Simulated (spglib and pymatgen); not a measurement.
## La(Ge2Rh3)2 in P-6m2

Space group P-6m2 (No. 187); a = b = 7.178 Å, c = 3.887 Å, α = β = 90.00°, γ = 120.00°

```csv
atom,site,symmetry,x,y,z
La,1a,-6m2,0.0000,0.0000,0.0000
Ge,1e,-6m2,0.6667,0.3333,0.0000
Ge,3k,mm2,0.2001,0.4002,0.5000
Rh,3j,mm2,0.0659,0.5329,0.0000
Rh,3k,mm2,0.4026,0.2013,0.5000
```

**Question.** How many optical modes are there at Γ, of which symmetry, and which show in IR and Raman spectra?

**Answer.** Point group -6m2, 11 atoms in the primitive cell, 33 modes. Γ = 3A1' + 3A2' + 8E' + 5A2'' + 3E''. Acoustic: E' + A2''. IR active: 7E' + 4A2''. Raman active: 3A1' + 7E' + 3E''. Silent: 3A2'. (Labels as in phonopy's character tables, standard setting.)

**Question.** Can this crystal be polar, piezoelectric or chiral, and how many independent tensor components has it?

**Answer.** 
| Item | Result |
|---|---|
| Point group | -6m2 |
| Centre of inversion | no |
| Chiral (Sohncke) group | no |
| Spontaneous polarisation | forbidden |
| Dielectric tensor | 2 independent; non-zero ε11, ε22, ε33 |
| Piezoelectric tensor | 1 independent; non-zero d16, d21, d22 |
| Elastic tensor | 5 independent; non-zero C11, C12, C13, C22, C23, C33, C44, C55, C66 |

(Cartesian frame: a along x, b in the xy plane; Voigt indices.)

Coordinates from mp-1095552 of the Materials Project (computed, not measured). (spglib and pymatgen; tolerance 0.01 Å.)
